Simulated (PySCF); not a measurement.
Gas-phase reaction: 3 SiH3 + 3 SiHF → 3 SiH2F + c-Si3H6

Energies from PySCF, thermal terms from the rigid-rotor harmonic-oscillator model, ideal gas at 1 bar. † marks an energy on the PBE0/def2-TZVP geometry and frequencies; other levels use their own. MP2 freezes the core. 6-31G* has spherical d functions here. Open shells (unrestricted): SiH3 (multiplicity 2), SiH2F (multiplicity 2); the rest are closed-shell singlets. B3LYP is the form with VWN-RPA correlation. SiHF, SiH2F, c-Si3H6: computed as isolated molecules; such fragments, hydroxides, amides, oligomers or adducts are transient or little studied in the gas. MP2 isn't extrapolated to the basis-set limit; its ΔH°(298 K) is -398.9 kJ in def2-SVP and -435.0 kJ in def2-TZVPP. The harmonic model lacks anharmonicity and excited electronic states, which grow with temperature; levels with a mode under 35 cm⁻¹ are left out.

| level | ΔE electronic, kJ | ΔH°(298 K), kJ | ΔS°(298 K), J/K | ΔG°(1000 K), kJ |
|---|---|---|---|---|
| B3LYP/6-31G* | -389 | -365 | -314 | -58 |
| M06-2X/def2-TZVP† | -429 | -405 | -311 | -103 |
| MP2/def2-SVP† | -423 | -399 | -311 | -96 |
| MP2/def2-TZVPP† | -459 | -435 | -311 | -133 |
| PBE/def2-SVP | -452 | -429 | -309 | -129 |
| PBE/def2-TZVP† | -460 | -436 | -311 | -134 |
| r2SCAN/def2-TZVP† | -505 | -481 | -311 | -179 |
| LDA/def2-TZVP† | -536 | -512 | -311 | -210 |
| ωB97M-V/def2-TZVP† | -404 | -380 | -311 | -78 |
ΔH° is lowest at LDA/def2-TZVP† and highest at B3LYP/6-31G*. No reference value is set beside these.
